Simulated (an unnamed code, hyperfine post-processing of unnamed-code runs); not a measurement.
# Hyperfine shifts in MgCrF6 from spin-polarised DFT, part 2 of 2

How far does Cr shift the 19F and 25Mg resonances of MgCrF6 at 340 K?

DFT, PBEsol+U, plane-wave PAW, default files, collinear spin, scalar-relativistic.

So far. Step 2 (Saturated spin state): Spin density in the ab plane at fractional z = 0.242, with atoms of F within 0.2 Å of it.

## Step 3: Spin flips

Above the ordering point the moments are not free: their couplings set the Weiss constant, which scales every shift. Reversing one ion measures these couplings, and shows at once how much of each shift that ion sends.

Contents of input.yaml:

```yaml
crystal:
  lattice:
    - [-5.091, 8.81787066, 0.0]
    - [-5.091, 0.0, 0.0]
    - [-2.5455, 1.46964511, 4.381]
  atoms:
    - { symbol: Cr, position: [0.0, 0.0, 0.0], spin: -1.6 }
    - { symbol: Cr, position: [0.5, 0.0, 0.0], spin: 1.6 }
    - { symbol: Mg, position: [0.25, 0.5, 0.5] }
    - { symbol: Mg, position: [0.75, 0.5, 0.5] }
    - { symbol: F, position: [0.1178543068, 0.6595846422, 0.2417598134] }
    - { symbol: F, position: [0.6178543068, 0.6595846422, 0.2417598134] }
    - { symbol: F, position: [0.3297952253, 0.862947939, 0.2417518795] }
    - { symbol: F, position: [0.8297952253, 0.862947939, 0.2417518795] }
    - { symbol: F, position: [0.4314724361, 0.2357053558, 0.2417613115] }
    - { symbol: F, position: [0.9314724361, 0.2357053558, 0.2417613115] }
    - { symbol: F, position: [0.3821456932, 0.3404153578, 0.7582401866] }
    - { symbol: F, position: [0.8821456932, 0.3404153578, 0.7582401866] }
    - { symbol: F, position: [0.1702047747, 0.137052061, 0.7582481205] }
    - { symbol: F, position: [0.6702047747, 0.137052061, 0.7582481205] }
    - { symbol: F, position: [0.0685275639, 0.7642946442, 0.7582386885] }
    - { symbol: F, position: [0.5685275639, 0.7642946442, 0.7582386885] }
magnetization:
  spin_polarized: true
kpoints:
  mp_grid: { grid: [3, 6, 5] }
scf:
  lower_state_search: "off"
  occupations: { method: fermi_dirac, width: 0.02 }
hamiltonian:
  xc: pbesol
  hubbard: [{ species: Cr, l: d, u_eff: 3.7 }]
output:
  efg:
    contact_densities: true
    quadrupole_moments_barn: { Cr: -0.15, Mg: 0.1994 }
  forces: false
```

Launch:

```
$ dft run input.yaml --threads 4 --pin off --max-ram 8192MiB --backend cpu --events-out ev --progress --plain --runs-dir out
```

Log:

```text
[a pick of lines, long numbers rounded; other set-up, energy and force rows are left out]
[...]
atom   1  Cr V_zz =   +11.123857   η = 0.0046   by run symmetry: allowed   C_q = -40.3460 MHz
[...]
atom   2  Cr V_zz =   +11.123857   η = 0.0046   by run symmetry: allowed   C_q = -40.3460 MHz
[...]
atom   3  Mg V_zz =    -0.013447   η = 0.1186   by run symmetry: allowed   C_q = -0.0648 MHz
[...]
atom   4  Mg V_zz =    -0.013447   η = 0.1186   by run symmetry: allowed   C_q = -0.0648 MHz
[...]
atom   5  F  V_zz =   +11.741382   η = 0.2265   by run symmetry: allowed
[...]
atom   6  F  V_zz =   +11.741382   η = 0.2265   by run symmetry: allowed
[...]
atom   7  F  V_zz =   +11.743457   η = 0.2248   by run symmetry: allowed
[...]
atom   8  F  V_zz =   +11.743457   η = 0.2248   by run symmetry: allowed
[...]
atom   9  F  V_zz =   +11.739639   η = 0.2281   by run symmetry: allowed
[...]
atom  10  F  V_zz =   +11.739639   η = 0.2281   by run symmetry: allowed
[...]
atom  11  F  V_zz =   +11.741382   η = 0.2265   by run symmetry: allowed
[...]
atom  12  F  V_zz =   +11.741382   η = 0.2265   by run symmetry: allowed
[...]
atom  13  F  V_zz =   +11.743457   η = 0.2248   by run symmetry: allowed
[...]
atom  14  F  V_zz =   +11.743457   η = 0.2248   by run symmetry: allowed
[...]
atom  15  F  V_zz =   +11.739639   η = 0.2281   by run symmetry: allowed
[...]
atom  16  F  V_zz =   +11.739639   η = 0.2281   by run symmetry: allowed
[...]
Occupation matrices written to <dir>
```

It took 19 s on 4 threads of Arm Neoverse V2, shared host; peak memory 1.5 GiB; 75 s of CPU time.

The parallel state has -20134.2389 eV at zero smearing. Each flip reverses one ion with all its periodic images. It gives an energy and, by half the change of the contact field, the share of that set of ions in each shift at 340 K (ppm; atoms of one site can get unlike shares):

| atom reversed | energy (eV) | change (meV) | F | Mg |
| --- | --- | --- | --- | --- |
| Cr1 | -20134.2362 | 2.7 | -579 to 114, 6 values | 249 |

In mean-field theory Θ = ΔE (S + 1) / (6 S k_B): Θ = 10 K. Couplings between an ion and its own images are missing, and in this cell images lie no farther than 1.2 times the shortest distance between magnetic ions, so couplings that may matter are lost and this Θ is not relied on. Θ = 0 is used for the shifts.

## Step 4: The ladder of functionals

Spin transfer to the ligands hangs on how far the functional delocalises the open shell, so other levels show how much the fields depend on it.

Contact fields (T) with all moments parallel; times on 4 threads of Arm Neoverse V2, shared host. Each level takes the cutoff that its files ask for.

| level | moment (μB) | time | F | Mg |
| --- | --- | --- | --- | --- |
| PBEsol +U Cr 3.7 eV | 4.00 | 41 s | -0.177 | 0.189 |
| r2SCAN | 4.00 | 61 s | 0.349 | 0.230 |
| LDA +U Cr 4.5 eV | 4.00 | 36 s | -0.362 | 0.165 |

## Step 5: Scaling to the paramagnet

The shift is δ = B · g μB (S + 1) / (3 k_B (T − Θ)) with g = 2; at 340 K and Θ = 0 K one tesla gives 2634 ppm. The anisotropy is a sum over point dipoles on the Cr ions, scaled alike; on atoms bound to Cr, spin in their own p shell adds an anisotropy that this leaves out.

| site | nucleus | δ_iso (ppm) | with the calculated Θ | reduced anisotropy (ppm) | asymmetry |
| --- | --- | --- | --- | --- | --- |
| F | 19F | -465 | -480 | 1540 | 0.04 |
| Mg | 25Mg | 497 | 513 | 29 | 0.00 |

The reduced anisotropy is δ_zz − δ_iso, with zz the principal value farthest from δ_iso. The Weiss constant adds its own doubt: exchange couplings from semilocal functionals with a U can miss even their sign, and a Θ lower by 100 K would lower every shift by 23 %.

19F MAS at 4.7 T (188.4 MHz), 20 kHz, 340 K; contact and dipolar shift alone, no orbital or quadrupolar part; lines under 1.5 % of the strongest are left out. Lines of the NMR spectrum (strongest = 100):

| position (ppm) | label | intensity |
| --- | --- | --- |
| -1527.0 | F -10 | 2.2 |
| -1420.9 | F -9 | 6.5 |
| -1314.7 | F -8 | 22 |
| -1208.5 | F -7 | 64 |
| -1102.3 | F -6 | 100 |
| -996.1 | F -5 | 77 |
| -890.0 | F -4 | 59 |
| -783.8 | F -3 | 25 |
| -677.6 | F -2 | 25 |
| -571.4 | F -1 | 30 |
| -465.3 | F centre | 43 |
| -359.1 | F +1 | 25 |
| -252.9 | F +2 | 17 |
| -146.7 | F +3 | 34 |
| -40.6 | F +4 | 24 |
| 65.6 | F +5 | 14 |
| 171.8 | F +6 | 32 |
| 278.0 | F +7 | 18 |
| 384.2 | F +8 | 20 |
| 490.3 | F +9 | 16 |
| 596.5 | F +10 | 22 |
| 702.7 | F +11 | 24 |
| 808.9 | F +12 | 21 |
| 915.0 | F +13 | 14 |
| 1021.2 | F +14 | 8.2 |
| 1127.4 | F +15 | 4.0 |
| 1233.6 | F +16 | 1.7 |

## Step 6: Summary of results

| Item | Value |
| --- | --- |
| spin of Cr | 1.00 |
| Weiss constant, mean field (rough, not used) | 10 K |
| 19F contact shift at 340 K, Θ = 0 K | -465 ppm |
| 25Mg contact shift at 340 K, Θ = 0 K | 497 ppm |

In words: At 340 K the Cr moments shift 19F on F by -465 ppm and 25Mg on Mg by 497 ppm, scaled with a pure Curie law. No measured Weiss constant is at hand, and the one from single flips is too rough to scale with, so the shifts are given for a pure Curie law; each 30 K of Θ would move them by about 9 %. The flip reverses only 4 of the 6 nearest couplings; if all are alike and farther ones are small, Θ would be near 16 K, and at 340 K every shift would be 1.05 times the value at Θ = 0. The calculated Θ of 10 K would multiply them by 1.03. Over the levels shown that keep the moment, the field at F runs from -0.362 T (LDA +U Cr 4.5 eV) to 0.349 T (r2SCAN); among the sites in the table it changes sign at F. On F the levels differ even in sign, so neither size nor sign of that shift is settled. 2 further runs of this session (trial settings, or flips that did not finish) are not shown. All this holds only well above the ordering temperature and the strongest exchange, neither of which is computed. The orbital (chemical) shift and the pseudocontact shift from g anisotropy are not included. For anions bound to the magnetic ion the point-dipole anisotropy lacks the spin in their own p orbitals, and their lines are broad and relax fast. On F total and valence fields differ by over a quarter of the total (by up to 0.45 times the total); that core part hangs on the functional and on the program's treatment of the cores, and where it exceeds the total neither size nor sign of the shift is settled. The dipole sum is for a spherical crystallite; bulk susceptibility, which broadens real lines, and quadrupolar couplings are left out.

[Logs are printed without paths, hosts, clocks, repeated set-up lines and the standing remarks that a program may print on its own settings, such as how far it seeks lower states.]

[Hosts, paths, dates, database ids (printed as entryN), source tags and the programs' standing remarks are cut or masked in the printed files.]
